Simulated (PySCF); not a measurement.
Gas-phase reaction: 2 GaH2Cl ⇌ GaHCl2 + GaH + 2 H

Energies from PySCF (xtb for GFN2), thermal terms from the rigid-rotor harmonic-oscillator model, ideal gas at 1 bar. † marks an energy on the PBE0/def2-TZVP geometry and frequencies; other levels use their own. MP2 and CCSD(T) freeze the core. Open shells (unrestricted): H (multiplicity 2); the rest are closed-shell singlets. GFN2 has no spin-polarisation term. Ga: all electrons, no relativistic terms. GaH2Cl, GaHCl2, GaH: computed as isolated molecules; such fragments, hydroxides, amides, oligomers or adducts are transient or little studied in the gas. MP2 isn't extrapolated to the basis-set limit; its ΔH°(298 K) is 493.9 kJ in def2-SVP and 515.2 kJ in def2-TZVPP. CCSD(T) isn't extrapolated to the basis-set limit; its ΔH°(298 K) is 501.1 kJ in def2-SVP and 525.4 kJ in def2-TZVPP. The harmonic model lacks anharmonicity and excited electronic states, which grow with temperature; levels with a mode under 35 cm⁻¹ are left out.

```csv
level,"ΔE electronic, kJ","ΔH°(298 K), kJ","ΔS°(298 K), J/K","ΔG°(600 K), kJ"
BLYP/def2-TZVP†,524,494,200,371
CCSD(T)/def2-TZVPP†,555,525,200,402
GFN2-xTB,582,556,201,432
M06-2X/def2-TZVP†,538,509,200,385
MP2/def2-SVP†,524,494,200,371
MP2/def2-TZVPP†,545,515,200,392
PBE0/def2-QZVP†,542,512,200,389
r2SCAN/def2-TZVP†,560,530,200,407
ωB97X-V/def2-TZVP†,560,530,200,407
```
ΔH° is lowest at MP2/def2-SVP† and highest at GFN2-xTB. No reference value is set beside these.
